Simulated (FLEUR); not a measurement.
Worked example: self-consistent single point of MgH2 (P1, 3 atoms in the cell) in FLEUR

Method: PBEsol, all-electron FLAPW (FLEUR), scalar-relativistic valence.

Input:

Input of the input generator:

```
MgH2 crystal
&input film=f /
-0.0000000000 2.3810650000 2.3810650000
2.3810650000 -0.0000000000 2.3810650000
2.3810650000 2.3810650000 0.0000000000
1.8897261246
1.0 1.0 1.0

3
12 -0.0028730000 0.0138020000 -0.0368380000
1 0.7602450000 0.7612240000 0.7389120000
1 0.2426280000 0.2249740000 0.2979250000

&comp jspins=1 /
&exco xctyp='PBEs' /
&kpt div1=11 div2=11 div3=11 /
&end /
```

```xml
<?xml version="1.0" encoding="UTF-8" standalone="no"?>
<fleurInput fleurInputVersion="0.39">
   <comment>
      MgH2 crystal                                                                                        
   </comment>
   <calculationSetup>
      <cutoffs Kmax="4.7" Gmax="16.4" GmaxXC="16.4" numbands="0"/>
      <scfLoop itmax="100" minDistance="0.00001" maxIterBroyd="99" imix="Anderson" alpha="0.05" precondParam="0.0" spinf="2.0"/>
      <coreElectrons ctail="T" frcor="F" kcrel="0" coretail_lmax="0"/>
      <xcFunctional name="PBEs" relativisticCorrections="F"/>
      <magnetism jspins="1"/>
      <soc l_soc="F" theta="0.0" phi="0.0" spav="F"/>
      <expertModes spex="0" secvar="F"/>
      <geometryOptimization l_f="T" forcealpha="1.0" forcemix="BFGS" epsdisp="0.00001" epsforce="0.00001"/>
      <ldaU l_linMix="F" mixParam="0.05" spinf="1.0"/>
   </calculationSetup>
   <cell>
      <bzIntegration valenceElectrons="12.0" mode="hist" fermiSmearingEnergy="0.00183747">
         <kPointListSelection listName="default-1"/>
         <!-- k-points included here -->
         <xi:include xmlns:xi="http://www.w3.org/2001/XInclude" href="kpts.xml"> </xi:include>
      </bzIntegration>
      <!-- symmetry operations included here -->
      <xi:include xmlns:xi="http://www.w3.org/2001/XInclude" href="sym.xml"> </xi:include>
      <bulkLattice scale="1.0">
         <bravaisMatrix>
            <row-1>    0.0000000000000000     4.4995607348706983     4.4995607348706983</row-1>
            <row-2>    4.4995607348706983     0.0000000000000000     4.4995607348706983</row-2>
            <row-3>    4.4995607348706983     4.4995607348706983     0.0000000000000000</row-3>
         </bravaisMatrix>
      </bulkLattice>
   </cell>
   <atomSpecies>
      <species name="Magnesium (Mg)" element="Mg" atomicNumber="12">
         <mtSphere radius="1.89" gridPoints="669" logIncrement="0.017"/>
         <atomicCutoffs lmax="8" lnonsphr="6"/>
         <electronConfig flipSpins="F">
            <coreConfig>(1s1/2)</coreConfig>
            <valenceConfig>(2s1/2) (2p1/2) (2p3/2) (3s1/2)</valenceConfig>
         </electronConfig>
         <energyParameters s="3" p="3" d="3" f="4"/>
         <lo type="SCLO" l="0" n="2" eDeriv="0"/>
         <lo type="SCLO" l="1" n="2" eDeriv="0"/>
      </species>
      <species name="Hydrogen (H)" element="H" atomicNumber="1">
         <mtSphere radius="1.26" gridPoints="447" logIncrement="0.019"/>
         <atomicCutoffs lmax="6" lnonsphr="4"/>
         <electronConfig flipSpins="F">
            <coreConfig></coreConfig>
            <valenceConfig>(1s1/2)</valenceConfig>
            <stateOccupation state="(1s1/2)" spinUp="0.5" spinDown="0.5"/>
         </electronConfig>
         <energyParameters s="1" p="2" d="3" f="4"/>
      </species>
   </atomSpecies>
   <atomGroups>
      <atomGroup species="Magnesium (Mg)">
         <relPos label="                   1">-.0028730000 .0138020000 -.0368380000</relPos>
         <force calculate="T" relaxXYZ="TTT"/>
      </atomGroup>
      <atomGroup species="Hydrogen (H)">
         <relPos label="                   2">-.2397550000 -.2387760000 -.2610880000</relPos>
         <force calculate="T" relaxXYZ="TTT"/>
      </atomGroup>
      <atomGroup species="Hydrogen (H)">
         <relPos label="                   3">.2426280000 .2249740000 .2979250000</relPos>
         <force calculate="T" relaxXYZ="TTT"/>
      </atomGroup>
   </atomGroups>
   <output dos="F" band="F" slice="F">
      <checks vchk="F" cdinf="F"/>
      <bandDOS minEnergy="-.5*Htr" maxEnergy="0.5*Htr" sigma="0.015" storeEVData="T"/>
      <vacuumDOS vacdos="F" integ="F" star="F" nstars="0" locx1="0.0" locy1="0.0" locx2="0.0" locy2="0.0" nstm="0" tworkf="0.0"/>
      <unfoldingBand unfoldBand="F" supercellX="1" supercellY="1" supercellZ="1"/>
      <plotting iplot="0" polar="F">
         <plot TwoD="T" vec1="  1.0  0.0  0.0" vec2="  0.0  1.0  0.0" vec3="  0.0  0.0  1.0" zero="  0.0  0.0  0.0" file="plot"/>
      </plotting>
      <chargeDensitySlicing numkpt="0" minEigenval="0.0" maxEigenval="0.0" nnne="0" pallst="F"/>
      <specialOutput eonly="F"/>
      <magneticCircularDichroism mcd="F" energyLo="-10.0" energyUp="0.0"/>
   </output>
  <!-- We include the file relax.xml here to enable relaxations (see documentation) -->
  <xi:include xmlns:xi="http://www.w3.org/2001/XInclude" href="relax.xml"> <xi:fallback/> </xi:include>
</fleurInput>
```

The program printed (abridged):

```
      Welcome to FLEUR        (www.flapw.de)
      MaX-Release 8.1          (www.max-centre.eu)

 ========== k-point set info ==========
 Selected k-point list: default-1
 k-point list type: mesh
 11 x 11 x 11
 Number of k points: 666

 ------------Calculation Setup---------------------------
           1           2           3           6           9          18          37          74         111         222         333         666
 Number of basis functions:          349
 Iteration:     1   Distance:      13.20084959 me/bohr^3
 Iteration:     2   Distance:      12.28192705 me/bohr^3
 Iteration:     3   Distance:       1.98450714 me/bohr^3
 Iteration:     4   Distance:       3.90029102 me/bohr^3
 Iteration:     5   Distance:       1.63915616 me/bohr^3
 Iteration:     6   Distance:       0.19309984 me/bohr^3
   [... 4 lines left out ...]
 Iteration:    11   Distance:       0.00183942 me/bohr^3
 Iteration:    12   Distance:       0.00014503 me/bohr^3
 Iteration:    13   Distance:       0.00004222 me/bohr^3
 Iteration:    14   Distance:       0.00005353 me/bohr^3
 Iteration:    15   Distance:       0.00000064 me/bohr^3
 Reset of history

 Run finished successfully
 Stop message:
   Structural relaxation: new displacements generated

[file out, last iteration]
             iter=     16
          p o t e n t i a l   g e n e r a t o r
[...]
          integral of pseudo charge density inside the slab=        0.000000   0.000000
     coulomb potential in the interstitial region:
          density-coulomb potential integrals
          total density-coulomb potenti     -285.1574615224
          density-effective potential integrals for spin  1
          total density-effective poten   -3.0696294183E+02
          charge density-energy density integrals
          total charge density-energy d   -1.6730014028E+01
 Updated energy parameters for spin:           1
  Atom    1 3s branch from -2.61 to  2.80 htr. ; e_l = -0.0384
  Atom    1 3p branch from -1.37 to  3.12 htr. ; e_l =  0.0841
  Atom    1 3d branch from -9.99 to  2.88 htr. ; e_l =  0.2375
  Atom    1 4f branch from -9.99 to  5.52 htr. ; e_l =  0.4002
  Atom    1 2s branch from-45.89 to -2.61 htr. ; e_l(l -2.6424
  Atom    1 2p branch from -9.99 to -1.37 htr. ; e_l(l -1.4281
  Atom    2 1s branch from -9.99 to  1.69 htr. ; e_l = -0.0552
  Atom    2 2p branch from -9.99 to  5.50 htr. ; e_l =  0.2320
  Atom    2 3d branch from -9.99 to  9.77 htr. ; e_l =  0.4100
  Atom    2 4f branch from -9.99 to 14.77 htr. ; e_l =  0.5693
  Atom    3 1s branch from -9.99 to  1.69 htr. ; e_l = -0.0586
  Atom    3 2p branch from -9.99 to  5.49 htr. ; e_l =  0.2282
  Atom    3 3d branch from -9.99 to  9.77 htr. ; e_l =  0.4062
  Atom    3 4f branch from -9.99 to 14.77 htr. ; e_l =  0.5655
[...]
 fermi energy and band-weighting factors:
at   0.45455   0.45455   0.45455   k-weight:    0.001503
   10 eigenvalues :
   -2.642224   -1.427970   -1.427641   -1.427094   -0.080736   -0.026880    0.390362    0.420248
    0.471534    0.479874
   [... 2 blocks of this kind left out ...]

[...]
FERMIE:
          first approx. to ef    (T=0)  :   0.153735 htr   (energy of the highest occ. eigenvalue)
          number of occ. states  (T=0)  :       3996
          first approx. to seigv (T=0)  : -13.957959 htr
          sum of weights of occ. states :   6.000751
          sum of semicore charge        :   0.000000 e
FERHIS:  Fermi-Energy by histogram:
          bandgap                     :   0.000100 htr
          charge neutrality (T=0)     :   0.001503    (zero if the highest occ. eigenvalue is "entirely" occupied)
     EF_NEWTON:  Adjust Fermi-Energy by Newton-Method.
               Number of iterations needed  :   4
               The error in the weight is   :  0.17694E-14
               The error in ef is           : -0.29362E-15 htr
     -->  new fermi energy            :   0.152928 htr
          valence charge              :  12.000000 e
          actual charge blw ef-8kt    :  11.902329 e
          actual charge blw ef+8kt    :  12.000000 e
          number of occ. states       :      4035
          sum of the valence weights  :    6.000000
          entropy         :   0.068430 *kb htr/K =   0.00000 htr/K
          sum of val. single particle energies:       -13.9581407543 htr
 Direct bandgap for spin            1 :    9.8698675130661773E-002  Htr
 at k-point           18  with k-vector   -9.0909090909090912E-002  0.36363636363636365       0.45454545454545453
          valence density: spin= 1
[...]
     l-like charge
     atom     s        p        d        f        total
 -->  1    2.09877  6.05415  0.03765  0.00254    8.19338
 -->  2    0.67773  0.00931  0.00049  0.00005    0.68758
 -->  3    0.68364  0.00941  0.00055  0.00005    0.69366
          total charge for spin  1=   12.000000
          interst. charge =       2.425381
          mt charge=              8.193383    0.687581    0.693656
          total charge  =   12.000000
          z= 12.     r(1)=  0.221113E-04     dx= 0.017000     m.t.index= 669
               n    l     j    energy       weight
               1.   0.   0.5  -45.8933      2.0000
          atom type    1  (spin 1)
          kinetic energy=  0.134637817215E+03     sum of the eigenvalues= -0.917866245830E+02
          0.00000000  electrons lost from core.
   [... 2 blocks of this kind left out ...]

          total charge for spin  1=   14.000000
          interst. charge =       2.425381
          mt charge=             10.193383    0.687581    0.693656
          total charge  =   14.000000
          zc=    14.000000     qfix=    1.000000
     t o t a l  e n e r g y
          sum of eigenvalues =              -105.7447653373
          density-coulomb potential int     -285.1574615224
          density-effective potential i     -306.9629418349
          charge density-ex.-corr.energ      -16.7300140277
          el.-nucl. inter. diff. m.t.        236.2968527455
          Madelung term for atom type:        -5.2673448913
          el.-nucl. inter. diff. m.t.          0.5139265629
          Madelung term for atom type:        -0.1881226175
          el.-nucl. inter. diff. m.t.          0.5186192532
          Madelung term for atom type:        -0.1842719771
 ---->    total energy=                     -201.0597063388 htr
 ---->    (input%tkb*entropy) TS=              0.0001257389 htr
 ---->    free energy=                      -201.0598320777 htr
      extrapolation for T->0
 ---->    total electron energy=            -201.0597692083 htr
 ***** TOTAL FORCES ON ATOMS *****
 TOTAL FORCE FOR ATOM TYPE=  1  X= -0.104   Y= -0.179   Z=  0.049
                       FX_TOT= 0.008938 FY_TOT= 0.011004 FZ_TOT=-0.005338
 TOTAL FORCE FOR ATOM TYPE=  2  X= -2.249   Y= -2.254   Z= -2.153
                       FX_TOT=-0.000537 FY_TOT=-0.000246 FZ_TOT=-0.005096
 TOTAL FORCE FOR ATOM TYPE=  3  X=  2.353   Y=  2.432   Z=  2.104
                       FX_TOT=-0.008406 FY_TOT=-0.010769 FZ_TOT= 0.010434
```

The run converged in 15 iterations. FLEUR gives forces in its relaxation mode, with a further iteration, so its stop message speaks of a relaxation.

The starting cell comes from a database of computed structures (which also holds hypothetical and non-ambient phases and stackings), without a prior relaxation at this level. Its atoms were displaced at random from the sites of space group no. 225. Values depend on the basis (sphere radii, cutoffs, local orbitals), which need not be converged. The log's line on a gap gives a spacing of levels on this mesh, which the program prints for metals too.

Cost on one core of a shared machine: roughly 10 min.
